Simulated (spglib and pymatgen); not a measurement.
```cif
data_H6Na4O10P2
_chemical_formula_sum 'Na4 H6 P2 O10'
_space_group_name_H-M_alt 'P-1'
_space_group_IT_number 2
_space_group_name_Hall '-P 1'
_cell_length_a 5.68490
_cell_length_b 5.76766
_cell_length_c 8.05236
_cell_angle_alpha 104.268
_cell_angle_beta 108.556
_cell_angle_gamma 101.689
loop_
_atom_site_label
_atom_site_type_symbol
_atom_site_symmetry_multiplicity
_atom_site_Wyckoff_symbol
_atom_site_fract_x
_atom_site_fract_y
_atom_site_fract_z
_atom_site_occupancy
Na1 Na 2 i 0.51640 0.66590 0.21440 1
Na2 Na 2 i 0.73630 0.27740 0.43650 1
H1 H 2 i 0.25020 0.13940 0.06020 1
H2 H 2 i 0.80190 0.28610 0.11740 1
H3 H 2 i 0.05790 0.42590 0.84470 1
P1 P 2 i 0.12860 0.08680 0.29340 1
O1 O 2 i 0.19280 0.28730 0.47920 1
O2 O 2 i 0.83500 0.01200 0.16630 1
O3 O 2 i 0.22000 0.85770 0.31010 1
O4 O 2 i 0.29790 0.23070 0.19680 1
O5 O 2 i 0.76990 0.44220 0.09730 1
```

Q: How many optical modes are there at Γ, of which symmetry, and which show in IR and Raman spectra?

A: Point group -1, 22 atoms in the primitive cell, 66 modes. Γ = 33Ag + 33Au. Acoustic: 3Au. IR active: 30Au. Raman active: 33Ag. Silent: none. (Labels as in phonopy's character tables, standard setting.)

Structure: Materials Project mp-644245, relaxed with DFT. (spglib and pymatgen; tolerance 0.01 Å.)
